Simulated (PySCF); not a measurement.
Gas-phase reaction: Sn(OH)₂ + 2 SnCl₄ → SnO₂ + 6 Cl + 2 SnHCl

Method: PySCF energies plus ideal-gas RRHO corrections (1 bar). † marks an energy on the PBE0/def2-TZVP geometry and frequencies; other levels use their own. MP2 and CCSD(T) freeze the core. Open shells (unrestricted): Cl (multiplicity 2, electronic degeneracy 6); the rest are closed-shell singlets. Spin-orbit splitting is ignored; it lowers the true energy and changes the entropy of Cl. Sn: scalar-relativistic def2 core potential, no spin-orbit coupling. Sn(OH)₂, SnO₂, SnHCl: computed as isolated molecules; such fragments, hydroxides, amides, oligomers or adducts are transient or little studied in the gas. MP2 isn't extrapolated to the basis-set limit; its ΔH°(298 K) is 2106.7 kJ in def2-SVP and 2206.1 kJ in def2-TZVPP. CCSD(T) isn't extrapolated to the basis-set limit; its ΔH°(298 K) is 2017.5 kJ in def2-SVP and 2108.4 kJ in def2-TZVPP. The harmonic model lacks anharmonicity and excited electronic states, which grow with temperature; levels with a mode under 35 cm⁻¹ are left out. Internal rotation in Sn(OH)₂ is treated as a harmonic vibration of one conformer, which makes the entropy rough. Soft modes under 120 cm⁻¹ make the harmonic entropy rough for SnCl₄. Warning, large T1 diagnostic: SnO₂ (CCSD(T)/def2-TZVPP†).

| level | ΔE electronic, kJ | ΔH°(298 K), kJ | ΔS°(298 K), J/K | ΔG°(1600 K), kJ |
|---|---|---|---|---|
| CCSD(T)/def2-TZVPP† | 2145 | 2108 | 782 | 872 |
| M06-2X/def2-TZVP† | 2314 | 2278 | 782 | 1042 |
| MP2/def2-TZVPP† | 2242 | 2206 | 782 | 970 |
| PBE/def2-SVP | 2187 | 2151 | 777 | 923 |
| PBE0/def2-TZVP | 2211 | 2175 | 782 | 939 |
| r2SCAN/def2-TZVP† | 2230 | 2194 | 782 | 957 |
| ωB97M-V/def2-TZVP† | 2264 | 2228 | 782 | 991 |
| ωB97X-V/def2-TZVP† | 2253 | 2216 | 782 | 980 |
ΔH° is lowest at CCSD(T)/def2-TZVPP† and highest at M06-2X/def2-TZVP†. No reference value is set beside these.
